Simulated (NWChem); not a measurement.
C4H4F2; SMILES C#CC(C)(F)F

```xyz
10

C     -0.0404     2.3709     0.0000
C     -0.0561     1.1506     0.0000
C     -0.0218    -0.3241     0.0000
C      1.3805    -0.9059     0.0000
F     -0.7049    -0.7875    -1.1045
F     -0.7049    -0.7875     1.1045
H     -0.0419     3.4526     0.0000
H      1.9289    -0.5748     0.9014
H      1.2995    -2.0097     0.0000
H      1.9289    -0.5748    -0.9014
```
Atoms are numbered in this order, from 1.

Results from NWChem. Coordinates come from a PBE-D3(BJ)/def2-SVP optimisation. Solvent water, SMD (1 M gas to 1 M solution), gas-phase geometry.

Task: Taking M06-2X/def2-TZVP as the yardstick, which of these has the fewest basis functions while keeping “solvation free energy (kcal/mol)” within 0.3 kcal/mol of it: M06-2X/def2-SVPD; M06-2X/STO-3G; M06-2X/def2-SVP?

Result: M06-2X/def2-SVPD.
| level | basis functions | solvation free energy (kcal/mol) | relative time (rough) |
|---|---|---|---|
| M06-2X/STO-3G | 34 | 2.7 | 1 |
| M06-2X/def2-SVP | 104 | -0.8 | 5 |
| M06-2X/def2-SVPD | 158 | -1.2 | 10 |
| M06-2X/def2-TZVP | 210 | -1.2 | 20 |

The yardstick is one finite set, not the basis-set limit.
